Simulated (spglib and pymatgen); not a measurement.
Given:

```
CELL_PARAMETERS angstrom
      1.88563     1.08867    10.45603
     -1.88563     1.08867    10.45603
      0.00000    -2.17734    10.45603
ATOMIC_POSITIONS crystal
  Tb 0.88468 0.88468 0.88468
  Tb 0.11532 0.11532 0.11532
  H  0.81377 0.81377 0.81377
  H  0.18623 0.18623 0.18623
  H  0.54525 0.54525 0.54525
  H  0.45475 0.45475 0.45475
  Br 0.72012 0.72012 0.72012
  Br 0.27988 0.27988 0.27988
```

Question: What is the symmetry of this crystal? Give space group, standard cell and sites.

Answer: Trigonal, point group -3m, Pearson symbol hR8; the primitive cell holds 8 atoms. Sites, in one of the equivalent choices of origin:

Space group R-3m, hexagonal axes (No. 166); a = b = 3.7713 Å, c = 31.3681 Å, α = β = 90.00°, γ = 120.00°

```
atom  site  symmetry       x       y       z
----  ----  --------  ------  ------  ------
Tb      6c        3m  0.0000  0.0000  0.1153
H       6c        3m  0.0000  0.0000  0.1862
H       6c        3m  0.0000  0.0000  0.4548
Br      6c        3m  0.0000  0.0000  0.2799
```

The structure is the DFT-relaxed one (GGA, GGA+U or r2SCAN) of Materials Project entry mp-642807. Worked out with spglib and pymatgen to 0.01 Å.
